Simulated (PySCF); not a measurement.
A structure optimised at PBE-D3(BJ)/def2-SVP, used in a PySCF frequency run:

```
C
H 1 1.1091
H 1 1.1219 2 106.18
C 1 1.5046 2 112.22 3 -119.22
C 4 1.3445 1 125.19 2 -9.23
H 5 1.1009 4 121.34 1 -178.61
H 5 1.1030 6 117.12 4 179.86
H 4 1.1055 5 118.86 6 -0.60
B 1 1.5684 2 112.54 3 111.51
H 9 1.2152 1 122.41 2 166.05
Cl 9 1.7603 10 116.32 1 -177.75
```

Question: Write its SMILES and formula.

Answer: C=CCBCl, C₃H₆BCl

Question: What are its rotational constants (standard atomic weights)?

Answer: 14.727, 1.4437, 1.4043 GHz
